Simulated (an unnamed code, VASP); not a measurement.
# TiTeSe: VASP beside the unnamed code, part 2 of 2

Wanted: the spread between two codes on one cell, functional and k mesh. Of the first pair: The structure shown is the start of the unnamed-code relaxation below; VASP solves that cell, so the two are compared at the walk's first step.

VASP 6.6.1 and the unnamed code.

So far: The starting structure; the unnamed code: relaxation, RPBE; VASP: single point, RPBE, start cell, pair 1.

## 3. VASP: single point, RPBE, start cell, pair 1 (continued)

Level of this step: RPBE, no spin polarisation; plane waves and PAW (Te, Se, Ti_sv) (VASP).

Numbers of over 12 decimals in the logs are rounded to 6 here.

From OUTCAR (step 3):

```text
ion  position               nearest neighbor table
   1  0.000  0.000  0.369-   3 2.66   3 2.66   3 2.66
   2  0.667  0.333  0.263-   3 2.66   3 2.66   3 2.66
   3  0.333  0.667  0.316-   1 2.66   2 2.66   1 2.66   2 2.66   2 2.66   1 2.66

  LATTYP: Found a hexagonal cell.
 ALAT       =     3.6792080000
 C/A-ratio  =     8.2020649553

 Subroutine GETGRP returns: Found  6 space group operations
 (whereof  6 operations were pure point group operations)

The static configuration has the point symmetry C_3v.

 Found      8 irreducible k-points:

   k-points           NKPTS =      8   k-points in BZ     NKDIM =      8   number of bands    NBANDS=     18

   dimension x,y,z NGX =    24 NGY =   24 NGZ =  200
   dimension x,y,z NGXF=    48 NGYF=   48 NGZF=  400

   ENCUT  =  400.0 eV  29.40 Ry    5.42 a.u.   6.00  6.00 49.21*2*pi/ulx,y,z

   NELECT =      24.0000    total number of electrons

 k-points in reciprocal lattice and weights: Automatic mesh
   0.00000000  0.00000000  0.00000000       0.020
   0.14285714  0.00000000  0.00000000       0.122
   0.28571429  0.00000000  0.00000000       0.122
   0.42857143  0.00000000  0.00000000       0.122
   0.14285714  0.14285714  0.00000000       0.122
   0.28571429  0.14285714  0.00000000       0.245
   0.42857143  0.14285714  0.00000000       0.122
   0.28571429  0.28571429  0.00000000       0.122

 dipolmoment           0.000000      0.000000     -0.043086 electrons x Angstroem

 average (electrostatic) potential at core
       1 -96.9881       2 -60.7573       3 -84.7002

 E-fermi :  -2.8361

 k-point     1 :       0.0000    0.0000    0.0000
  band No.  band energies     occupation
    ...
      6     -14.5187      2.00000
      7      -7.0988      2.00000
      8      -4.7910      2.00000
      9      -4.7910      2.00000
     10      -4.0254      2.00000
     11      -2.4269      0.00056
     12      -2.4269      0.00056
     13      -2.1311      0.00000
     14      -2.1311      0.00000
     15      -2.0749      0.00000
    ...

 k-point     2 :       0.1429    0.0000    0.0000
  band No.  band energies     occupation
    ...
      8      -5.4498      2.00000
      9      -4.7484      2.00000
     10      -3.8693      2.00000
     11      -3.6059      2.00000
     12      -3.1147      1.99243
     13      -2.3432      0.00010
     14      -1.6012      0.00000
     15      -1.5667      0.00000
     16      -0.1325      0.00000
     17       0.5305      0.00000
    ...

 k-point     3 :       0.2857    0.0000    0.0000
  band No.  band energies     occupation
    ...
      8      -6.2739      2.00000
      9      -5.5886      2.00000
     10      -4.7454      2.00000
     11      -3.8393      2.00000
     12      -3.6530      2.00000
     13      -2.6281      0.03074
     14      -1.4773      0.00000
     15      -1.3441      0.00000
     16      -0.2640      0.00000
     17       0.3752      0.00000
    ...

  Total        1.5512528      1.5512532      1.9669940      0.0000000      0.0000000     -0.0000000
  in kB        7.0254841      7.0254859      8.9083382      0.0000000      0.0000000     -0.0000000
  external PRESSURE =       7.6531027 kB  Pullay stress =       0.0000000 kB

  energy-cutoff  :      400.00
  volume of cell :      353.77
      direct lattice vectors                 reciprocal lattice vectors
     3.679208000  0.000000000  0.000000000     0.271797626  0.156922413  0.000000000
    -1.839604000  3.186288000  0.000000000     0.000000000  0.313844825  0.000000000
     0.000000000  0.000000000 30.177103000     0.000000000  0.000000000  0.033137707

 POSITION                                       TOTAL-FORCE (eV/Angst)
 -----------------------------------------------------------------------------------
      0.00000      0.00000     11.12650        -0.000000      0.000000      1.965963
      1.83960      1.06210      7.93795         0.000000     -0.000000      0.677363
     -0.00000      2.12419      9.53222         0.000000      0.000000     -2.643327
 -----------------------------------------------------------------------------------
    total drift:                                0.000000     -0.000003      0.000813

  FREE ENERGIE OF THE ION-ELECTRON SYSTEM (eV)
  ---------------------------------------------------
  free  energy   TOTEN  =       -15.9286151632 eV

  energy  without entropy=      -15.9196260185  energy(sigma->0) =      -15.92412059

 vacuum level on the upper side and lower side of the slab         1.922         2.587

 total charge
# of ion       s       p       d       tot
------------------------------------------
    1        1.378   2.085   0.042   3.505
    2        1.471   2.317   0.025   3.813
    3        2.173   6.146   1.833  10.152
--------------------------------------------------
tot          5.022  10.548   1.899  17.469

[... 3 further parts left out ...]
```

This run has no spin polarisation, so a moment on Ti, if there is one, isn't seen.

## 4. Comparison

Known differences besides the potentials themselves: the unnamed code cuts the interaction across the vacuum, VASP repeats the sheet with a dipole correction (LDIPOL); the data sets hold 44 valence electrons in the unnamed code (on its default PAW (the set named soft_2) files) and 24 in VASP; the cutoff is 420 eV in the unnamed code and 400 eV in VASP; the unnamed code makes its cores anew for this functional, VASP keeps those of its PBE data sets. Total energies have different zeros and are not compared.

Forces (eV/Å; atoms numbered as in POSCAR):

| atom | unnamed code x, y, z | VASP x, y, z |
| --- | --- | --- |
| Te1 | 0.000, 0.000, 1.956 | 0.000, 0.000, 1.966 |
| Se2 | 0.000, 0.000, 0.689 | 0.000, 0.000, 0.677 |
| Ti3 | 0.000, 0.000, -2.644 | 0.000, 0.000, -2.643 |

The forces differ by 5.0 meV/Å r.m.s., which is 0.4 % of the r.m.s. force of 1.121 eV/Å (both taken over all components). Where the cell holds vacuum, a pressure given here is an average over it and none of the material.

## 5. The unnamed code: relaxation, RPBE

This run makes the geometry at which the two programs are then compared.

The structure compared here is the end of the unnamed-code relaxation.

This is the run of step 2 again, met here at its other cell.

## 6. VASP: single point, RPBE, relaxed cell, pair 2

The same cell, functional, mesh and smearing now go to VASP, with its own data sets.

INCAR reads:

```
SYSTEM = TiTeSe
PREC = Accurate
ENCUT = 400
EDIFF = 1E-06
NELM = 120
ISMEAR = -1
SIGMA = 0.05
LREAL = .FALSE.
ALGO = Normal
GGA = RP
NBANDS = 18
LASPH = .TRUE.
LORBIT = 11
LWAVE = .FALSE.
LCHARG = .FALSE.
ISIF = 2
LDIPOL = .TRUE.
IDIPOL = 3
DIPOL = 0.5 0.5 0.316
LVHAR = .TRUE.
GGA_COMPAT = .FALSE.
NELMDL = -8
```

POSCAR reads:

```
TiTeSe
1.0
    3.7083611713      0.0000000000      0.0000000000
   -1.8541805856      3.2115349807      0.0000000000
    0.0000000000      0.0000000000     30.1771029950
Te Se Ti
1 1 1
Direct
    0.0000000000      0.0000000000      0.3722887213
    0.6666666667      0.3333333333      0.2643444264
    0.3333333333      0.6666666667      0.3109946748
```

KPOINTS reads:

```
Automatic mesh
0
Gamma
7 7 1
0 0 0
```

Potentials, in the order of the species: Te, Se and Ti_sv (PBE family, release 64).

The run is started by

```sh
$ mpirun -np 1 vasp_std
```

Log:

```text
[banner, memory and clock lines left out]
running    1 mpi-ranks, on    1 nodes
[...]
[... a notice as in an earlier step ...]

 LDA part: xc-table for (Slater+PW92), standard interpolation
 POSCAR, INCAR and KPOINTS ok, starting setup
[...]
entering main loop
       N       E                     dE             d eps       ncg     rms          rms(c)
DAV:   1     0.145025013444E+03    0.14503E+03   -0.91278E+03   352   0.793E+02
DAV:   2     0.261413372859E+01   -0.14241E+03   -0.13981E+03   376   0.215E+02
DAV:   3    -0.181295024712E+02   -0.20744E+02   -0.20662E+02   530   0.725E+01
DAV:   4    -0.190253126277E+02   -0.89581E+00   -0.89285E+00   382   0.153E+01
[...]
DAV:  28    -0.162513641743E+02   -0.17162E-05   -0.67747E-08   218   0.122E-03    0.387E-04
DAV:  29    -0.162513657859E+02   -0.16116E-05   -0.46070E-08   228   0.677E-04    0.461E-04
DAV:  30    -0.162513659991E+02   -0.21318E-06   -0.25925E-09   178   0.296E-04
   1 F= -.16251366E+02 E0= -.16246298E+02  d E =-.101354E-01
```

From OUTCAR (step 6):

```text
  Total       -0.0264100     -0.0264100     -0.0365707     -0.0000000      0.0000000     -0.0000000
  in kB       -0.1177353     -0.1177353     -0.1630314     -0.0000000      0.0000000     -0.0000000
  external PRESSURE =      -0.1328340 kB  Pullay stress =       0.0000000 kB

 POSITION                                       TOTAL-FORCE (eV/Angst)
 -----------------------------------------------------------------------------------
      0.00000      0.00000     11.23460         0.000000     -0.000000      0.010543
      1.85418      1.07051      7.97715         0.000000      0.000000     -0.021733
     -0.00000      2.14102      9.38492        -0.000000      0.000000      0.011190
 -----------------------------------------------------------------------------------
    total drift:                                0.000000     -0.000000      0.000689

  FREE ENERGIE OF THE ION-ELECTRON SYSTEM (eV)
  ---------------------------------------------------
  free  energy   TOTEN  =       -16.2513659991 eV

  energy  without entropy=      -16.2412306120  energy(sigma->0) =      -16.24629831

[... 1 part as in an earlier step ...]

[... 2 further parts left out ...]
[key lines of the parts left out:]
E-fermi :  -2.6765
```

## 7. Differences

What differs besides the data sets and the points named for the pairs above, as far as they apply: the data sets hold 44 valence electrons in the unnamed code (on its default PAW (the set named soft_2) files) and 24 in VASP. Total energies have different zeros and are not compared.

The largest component of a force difference here is 17 meV/Å. Where the cell holds vacuum, a pressure given here is an average over it and none of the material.

## 8. Outcome

- r.m.s. force difference (single point, RPBE, start cell, pair 1): 0.45 % of the r.m.s. force
- r.m.s. force difference (single point, RPBE, relaxed cell, pair 2): 6.9 meV/Å

The r.m.s. force difference is 6.9 meV/Å (single point, RPBE, relaxed cell, pair 2), within the 12 meV/Å picked in this series as the mark of a large difference. The data sets hold unlike numbers of valence electrons (44 in the unnamed code and 24 in VASP), so part of the differences may come from the potentials. How closely two codes agree says nothing of how well the functional describes the real material.

[Lines on the potential files, build, host, timing and source positions are cut from VASP's logs without a mark.]

[Logs are printed without paths, hosts, clocks, repeated set-up lines and the standing remarks that a program may print on its own settings, such as how far it seeks lower states.]

[Hosts, paths, dates, database ids (printed as entryN), source tags and the programs' standing remarks are cut or masked in the printed files.]

[VASP runs that did not converge can be left out without a line of their own.]
